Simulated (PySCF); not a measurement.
Gas-phase reaction: H3SiNH2 + N + H → SiH2(NH2)2

Method: PySCF energies plus ideal-gas RRHO corrections (1 bar). † marks an energy on the PBE0/def2-TZVP geometry and frequencies. MP2 and CCSD(T) freeze the core. Open shells (unrestricted): N (multiplicity 4), H (multiplicity 2); the rest are closed-shell singlets. B3LYP is the form with VWN-RPA correlation. H3SiNH2, SiH2(NH2)2: computed as isolated molecules; such fragments, hydroxides, amides, oligomers or adducts are transient or little studied in the gas. MP2 isn't extrapolated to the basis-set limit. CCSD(T) isn't extrapolated to the basis-set limit.

MP2/def2-TZVPP† gives ΔH°(298 K) = -779 kJ.

Task: What do B3LYP/def2-TZVP†, CCSD(T)/def2-SVP†, BLYP/def2-TZVP† give?

Result: B3LYP/def2-TZVP†: -786 kJ; CCSD(T)/def2-SVP†: -697 kJ; BLYP/def2-TZVP†: -790 kJ. For scale, ΔH°(298 K) is -779 kJ at this level, -795 kJ at ωB97M-V/def2-TZVP†, and runs from -1138 to -437 kJ over the 20 levels computed.
